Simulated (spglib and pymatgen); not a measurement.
```cif
data_Ag2Au2Te8
_chemical_formula_sum 'Ag2 Te8 Au2'
_space_group_name_H-M_alt 'P2/c'
_space_group_IT_number 13
_space_group_name_Hall '-P 2yc'
_cell_length_a 8.98621
_cell_length_b 4.61388
_cell_length_c 10.24620
_cell_angle_alpha 90.000
_cell_angle_beta 123.883
_cell_angle_gamma 90.000
loop_
_space_group_symop_operation_xyz
  'x, y, z'
  '-x, -y, -z'
  '-x, y, -z+1/2'
  'x, -y, z+1/2'
loop_
_atom_site_label
_atom_site_type_symbol
_atom_site_symmetry_multiplicity
_atom_site_Wyckoff_symbol
_atom_site_fract_x
_atom_site_fract_y
_atom_site_fract_z
_atom_site_occupancy
Ag1 Ag 2 f 0.50000 0.51911 0.25000 1
Te1 Te 4 g 0.19430 0.60949 0.45654 1
Te2 Te 4 g 0.29456 0.03840 0.79355 1
Au1 Au 2 a 0.00000 0.00000 0.00000 1
```

### Question
List the strongest reflections for Fe Kα radiation (λ = 1.93735 Å).

### Answer
Simulated powder pattern, Fe Kα, λ = 1.93735 Å (kinematic, ideal powder, no thermal factors, no anomalous dispersion; the 30 strongest lines at most, above 1 %, up to 2θ = 90°):

```tsv
2θ (°)	d (Å)	I/Imax (%)	hkl
14.92	7.460	6.9	(100)
21.80	5.123	12	(-1 0 2)
24.24	4.614	4.3	(010)
27.64	4.056	4.7	(011)
27.73	4.042	7.5	(-1 1 1)
28.58	3.924	11	(110)
34.99	3.222	6.0	(111)
36.38	3.103	100	(-2 1 2)
37.20	3.037	41	(102)
49.66	2.307	13	(020)
51.63	2.224	3.2	(-1 2 1)
52.53	2.189	28	(310)
53.49	2.153	24	(-1 1 4)
53.91	2.137	3.7	(-3 1 4)
54.20	2.127	8.8	(004)
54.84	2.103	3.4	(-1 2 2)
55.03	2.097	18	(-4 0 4)
57.23	2.023	12	(212)
57.27	2.021	3.6	(-2 2 2)
61.37	1.898	3.8	(-1 2 3)
62.58	1.865	4.3	(400)
63.64	1.837	9.8	(122)
67.48	1.744	8.5	(-5 0 2)
69.13	1.708	5.9	(-3 0 6)
76.18	1.570	6.7	(-2 1 6)
76.56	1.564	4.3	(024)
77.26	1.552	7.4	(-4 2 4)
83.81	1.450	3.2	(420)
88.26	1.391	4.6	(-5 2 2)
89.79	1.372	4.0	(-3 2 6)
```

Coordinates from mp-3291 of the Materials Project (computed, not measured). By spglib and pymatgen, symprec 0.01 Å.
